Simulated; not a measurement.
Job for the program: R-wB97X-V/def2-TZVPP on C2H8BN (SMILES BN(C)C), a point of a torsion scan.

Input for the program:
```yaml
crystal:
  periodic: [false, false, false]
  atoms:
    - {symbol: B, position_ang: [-0.86535638, 1.12356354, 0.62569495]}
    - {symbol: N, position_ang: [-0.20699999, 0.53475036, -0.45523240]}
    - {symbol: C, position_ang: [-0.78755471, -0.54794998, -1.22005078]}
    - {symbol: C, position_ang: [1.24008490, 0.41427438, -0.45967783]}
    - {symbol: H, position_ang: [-1.91955588, 1.61042002, 0.46029801]}
    - {symbol: H, position_ang: [-0.21376478, 1.52667218, 1.51914391]}
    - {symbol: H, position_ang: [-0.41304290, -0.54105539, -2.24903611]}
    - {symbol: H, position_ang: [-1.87078969, -0.44361079, -1.24040872]}
    - {symbol: H, position_ang: [-0.53654210, -1.51488756, -0.77126588]}
    - {symbol: H, position_ang: [1.67918883, 1.18882178, 0.16231048]}
    - {symbol: H, position_ang: [1.57217026, -0.56482249, -0.09474152]}
    - {symbol: H, position_ang: [1.60826187, 0.53658831, -1.48252424]}
basis:
  gaussian:
    orbitals: def2-TZVPP
hamiltonian:
  xc: {name: wB97X-V}
scf: {lower_state_search: off}
```

The log:

```
WARN dft: RAYON_NUM_THREADS=1 ignored (pool sized by the plan → 1); use --threads N
Functional definition: wB97X-V
these checks for a lower state are left out or cut short: stability, starts, cluster_reference, orbital_swaps, neighbouring_geometries, increment
integrals: 0.17 GiB planned
1156 factors; their error is unknown
integrals: 0.21 GiB planned
322 factors; integrals over basis functions are off by at most 1.2e-5 eV
mean field: 1.60 GiB planned
mean field evaluation 1: about -4367.4398 eV, gradient 4.2e1 eV
mean field evaluation 2: about -4368.3441 eV, gradient 3.8e1 eV
mean field evaluation 4: about -4371.2671 eV, gradient 1.6e0 eV
mean field evaluation 8: about -4371.2849 eV, gradient 7.8e-2 eV
mean field evaluation 16: about -4371.2680 eV, gradient 5.9e-5 eV
mean field -4371.26804107 eV, -160.6411375576 hartree, gradient 6.8e-6 eV, S^2 0.000000; 0 other end points of the search recorded, 0 dependent functions left out
reference -4371.26803889 eV, -160.6411374772 hartree; 16, 16 occupied and 220, 220 virtual orbitals, 1156 factors
Total energy: -4371.26803889 eV, -160.6411374772 hartree
Checks for a lower state left out: stability, starts, cluster_reference, orbital_swaps, neighbouring_geometries, increment
```

The run converged.

Cost: roughly 6 core-seconds.
